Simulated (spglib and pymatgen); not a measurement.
Space group Pnma (No. 62); a = 6.763 Å, b = 4.149 Å, c = 7.613 Å, α = 90.00°, β = 90.00°, γ = 90.00°

```csv
atom,site,symmetry,x,y,z
Zr,4c,.m.,0.4994,0.2500,0.3069
Ni,4c,.m.,0.1813,0.2500,0.5896
Sb,4c,.m.,0.2056,0.7500,0.4080
```

### Question
What layers does a cut along (011) meet, and what is the surface unit cell?

### Answer
Surface mesh 6.763 Å × 8.671 Å, angle 90.0°, area 58.64 Å². The stacking repeats (up to a lateral shift) every 3.643 Å. Layers (atoms within 0.1 Å grouped), per mesh:

```json
[
 {"layer": "1", "height (Å)": "0.00", "atoms": "Sb2 Ni2", "gap to next (Å)": "1.03"},
 {"layer": "2", "height (Å)": "1.04", "atoms": "Zr2", "gap to next (Å)": "0.41"},
 {"layer": "3", "height (Å)": "1.45", "atoms": "Zr2", "gap to next (Å)": "1.03"},
 {"layer": "4", "height (Å)": "2.49", "atoms": "Ni2 Sb2", "gap to next (Å)": "1.16"}
]
```

Coordinates from mp-20697 of the Materials Project (computed, not measured). Analysis: spglib and pymatgen, 0.01 Å.
